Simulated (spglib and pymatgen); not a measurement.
K₂LuCuCl₆ structure problem

A powder of K2LuCuCl6 is cubic.

Simulated powder pattern, Cu Kα, λ = 1.54184 Å (kinematic, ideal powder, no thermal factors, no anomalous dispersion; the 18 strongest lines at most, above 1 %, up to 2θ = 90°):

| 2θ (°) | I/Imax (%) |
|---|---|
| 14.97 | 33 |
| 17.30 | 99 |
| 24.57 | 100 |
| 28.89 | 23 |
| 35.02 | 92 |
| 38.28 | 12 |
| 39.31 | 51 |
| 43.24 | 46 |
| 50.36 | 60 |
| 53.65 | 26 |
| 56.81 | 20 |
| 62.81 | 20 |
| 65.69 | 11 |
| 68.51 | 23 |
| 76.67 | 15 |
| 79.32 | 11 |
| 84.56 | 26 |
| 87.16 | 11 |

**Question.** What lattice and cell parameters give these lines?

**Answer.** With 1/d² = (h² + k² + l²)/a², the values of sin²θ stand in the ratios 3 : 4 : 8 : 11 : 16 : 19 : 20 : 24 : 32 : 36 : 40 : 48 : 52 : 56 : 68 : 72 : 80 : 84. Centring F, a = 10.249 Å, b = 10.249 Å, c = 10.249 Å, α = 90.00°, β = 90.00°, γ = 90.00°. Lines: 14.97° (111), 17.30° (200), 24.57° (220), 28.89° (311), 35.02° (400), 38.28° (331), 39.31° (420), 43.24° (422), 50.36° (440), 53.65° (442)+(600), 56.81° (620), 62.81° (444), 65.69° (640), 68.51° (642), 76.67° (644)+(820), 79.32° (822)+(660), 84.56° (840), 87.16° (842). The structure behind the pattern has space group Fm-3m (No. 225); the lines alone need not fix it.

Structure: Materials Project mp-1112229, relaxed with DFT. Worked out with spglib and pymatgen to 0.01 Å.
